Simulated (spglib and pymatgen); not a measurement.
# Cs3CrF7 in P4/mbm

Space group P4/mbm (No. 127); a = b = 8.518 Å, c = 6.375 Å, α = β = γ = 90.00°

```
atom  site  symmetry       x       y       z
----  ----  --------  ------  ------  ------
Cs      4h      m.2m  0.3067  0.1933  0.5000
Cs      2a     4/m..  0.0000  0.0000  0.0000
Cr      2d      m.mm  0.0000  0.5000  0.0000
F       4g      m.2m  0.3462  0.1538  0.0000
F       8k       ..m  0.1087  0.3913  0.2107
F       2b     4/m..  0.5000  0.5000  0.5000
```

All Cs atoms are moved by 0.15 Å along [111], the rest is kept.

What space group results, and how do the sites split?

Monoclinic, point group m (order 2, from 16), Pearson symbol mS44. Sites in one of the equivalent settings:

Space group Cm (No. 8); a = b = 12.047 Å, c = 6.375 Å, α = β = γ = 90.00°

| atom | site | symmetry | x | y | z |
|---|---|---|---|---|---|
| Cs | 2a | m | 0.2043 | 0.5000 | 0.5110 |
| Cs | 2a | m | 0.3177 | 0.0000 | 0.5110 |
| Cs | 4b | 1 | 0.5110 | 0.3067 | 0.5110 |
| Cs | 4b | 1 | 0.2610 | 0.2500 | 0.0110 |
| Cr | 2a | m | 0.0000 | 0.0000 | 0.0000 |
| Cr | 2a | m | 0.0000 | 0.5000 | 0.0000 |
| F | 4b | 1 | 0.0000 | 0.1538 | 0.0000 |
| F | 2a | m | 0.3462 | 0.0000 | 0.0000 |
| F | 2a | m | 0.6538 | 0.0000 | 0.0000 |
| F | 4b | 1 | 0.0000 | 0.3913 | 0.2107 |
| F | 4b | 1 | 0.0000 | 0.3913 | 0.7893 |
| F | 2a | m | 0.3913 | 0.5000 | 0.2107 |
| F | 2a | m | 0.1087 | 0.0000 | 0.7893 |
| F | 2a | m | 0.1087 | 0.0000 | 0.2107 |
| F | 2a | m | 0.3913 | 0.5000 | 0.7893 |
| F | 4b | 1 | 0.2500 | 0.2500 | 0.5000 |

Coordinates from mp-614724 of the Materials Project (computed, not measured). By spglib and pymatgen, symprec 0.01 Å.
